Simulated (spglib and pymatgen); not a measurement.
Space group I4/mmm (No. 139); a = b = 4.5926 Å, c = 23.2672 Å, α = β = γ = 90.00°

```json
[
 {"atom": "Ce", "site": "2a", "symmetry": "4/mmm", "x": "0.0000", "y": "0.0000", "z": "0.0000"},
 {"atom": "In", "site": "8g", "symmetry": "2mm.", "x": "0.0000", "y": "0.5000", "z": "0.1064"},
 {"atom": "In", "site": "2b", "symmetry": "4/mmm", "x": "0.0000", "y": "0.0000", "z": "0.5000"},
 {"atom": "In", "site": "4d", "symmetry": "-4m2", "x": "0.0000", "y": "0.5000", "z": "0.2500"},
 {"atom": "Pt", "site": "4e", "symmetry": "4mm", "x": "0.0000", "y": "0.0000", "z": "0.3204"}
]
```

Problem. Describe the stacking of atomic layers parallel to (101) and the surface mesh of an ideal cut.

Solution. Surface mesh 4.593 Å × 12.078 Å, angle 101.0°, area 54.46 Å². The stacking repeats (up to a lateral shift) every 4.506 Å. Layers (atoms within 0.1 Å grouped), per mesh:

```json
[
 {"layer": "1", "height (Å)": "0.00", "atoms": "In", "gap to next (Å)": "0.32"},
 {"layer": "2", "height (Å)": "0.32", "atoms": "Pt", "gap to next (Å)": "0.33"},
 {"layer": "3", "height (Å)": "0.65", "atoms": "In", "gap to next (Å)": "0.48"},
 {"layer": "4", "height (Å)": "1.13", "atoms": "In", "gap to next (Å)": "0.48"},
 {"layer": "5", "height (Å)": "1.61", "atoms": "In", "gap to next (Å)": "0.33"},
 {"layer": "6", "height (Å)": "1.94", "atoms": "Pt", "gap to next (Å)": "0.32"},
 {"layer": "7", "height (Å)": "2.25", "atoms": "In", "gap to next (Å)": "0.65"},
 {"layer": "8", "height (Å)": "2.90", "atoms": "In", "gap to next (Å)": "0.48"},
 {"layer": "9", "height (Å)": "3.38", "atoms": "Ce", "gap to next (Å)": "0.48"},
 {"layer": "10", "height (Å)": "3.86", "atoms": "In", "gap to next (Å)": "0.65"}
]
```

Coordinates from mp-605867 of the Materials Project (computed, not measured). Worked out with spglib and pymatgen to 0.01 Å.
